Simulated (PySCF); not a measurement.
Gas-phase reaction: GeHF₃ + 2 GeH₂ + 2 H₂ ⇌ 3 GeH₃F

Energies from PySCF, thermal terms from the rigid-rotor harmonic-oscillator model, ideal gas at 1 bar. † marks an energy on the PBE0/def2-TZVP geometry and frequencies. All species are closed-shell singlets. Ge: all electrons, no relativistic terms. GeHF₃, GeH₂: computed as isolated molecules; such fragments, hydroxides, amides, oligomers or adducts are transient or little studied in the gas.

PBE0/def2-QZVP† gives ΔH°(298 K) = -327 kJ.

Task: What do PBE0/def2-SVP†, PBE/def2-TZVP†, M06-2X/def2-TZVP† give?

Result: PBE0/def2-SVP†: -342 kJ; PBE/def2-TZVP†: -300 kJ; M06-2X/def2-TZVP†: -293 kJ. For scale, ΔH°(298 K) is -327 kJ at this level, -300 kJ at ωB97M-V/def2-TZVP†, and runs from -373 to -239 kJ over the 20 levels computed.
